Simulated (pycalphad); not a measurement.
## Effect of Al content in Cr-Al

All values are pycalphad results on the COST 507 light-alloy database (1999) (1 atm), not direct measurements. The database dates from 1999; later assessments differ in places, in temperatures and in the compounds included. Phase fractions are per mole of atoms. Diffusion is slow at the low end, where real alloys seldom reach equilibrium.

Question: One of these alloys has its liquidus at 1654 °C, its solidus at 1414 °C, and holds ALCR2 0.76, AL8CR5_L 0.24 at 252 °C. Which?
A) Cr-15.9Al (wt.%)
B) Cr-37.29Al (wt.%)
C) Cr-67.62Al (wt.%)
D) Cr-25.74Al (wt.%)

Answer: D, Cr-25.74Al (wt.%). The others: Cr-15.9Al (wt.%), liquidus 1790, solidus 1667; Cr-37.29Al (wt.%), liquidus 1468, solidus 1324; Cr-67.62Al (wt.%), liquidus 1136, solidus 941

Database names, with the compositions (at.%) that they take in these runs: ALCR2: Cr 67 Al 33; AL8CR5_L: Al 62 Cr 38.
